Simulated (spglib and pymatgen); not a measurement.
```yaml
crystal:
  lattice:
    - [6.85839, -1.76755, 0.00000]
    - [6.85839, 1.76755, 0.00000]
    - [-2.77271, 0.00000, 5.75659]
  atoms:
    - { symbol: Nb, position: [0.74331, 0.74331, 0.67896] }
    - { symbol: Nb, position: [0.25669, 0.25669, 0.32104] }
    - { symbol: Cr, position: [0.00000, 0.00000, 0.00000] }
    - { symbol: Se, position: [0.10031, 0.10031, 0.44551] }
    - { symbol: Se, position: [0.89969, 0.89969, 0.55449] }
    - { symbol: Se, position: [0.63571, 0.63571, 0.97636] }
    - { symbol: Se, position: [0.36429, 0.36429, 0.02364] }
```

Compute the reciprocal basis b1, b2, b3 (a_i·b_j = 2π δ_ij).

rows in 1/Å:
```
 0.4581  -1.7774   0.2206
 0.4581   1.7774   0.2206
 0.0000   0.0000   1.0915
```

Zone volume 1.777 Å⁻³.

Reduce the Γ-centred 10×10×6 Monkhorst–Pack mesh by symmetry and time reversal: how many points are left?

172 of 600.

Structure: Materials Project mp-7443, relaxed with DFT. Analysis: spglib and pymatgen, 0.01 Å.
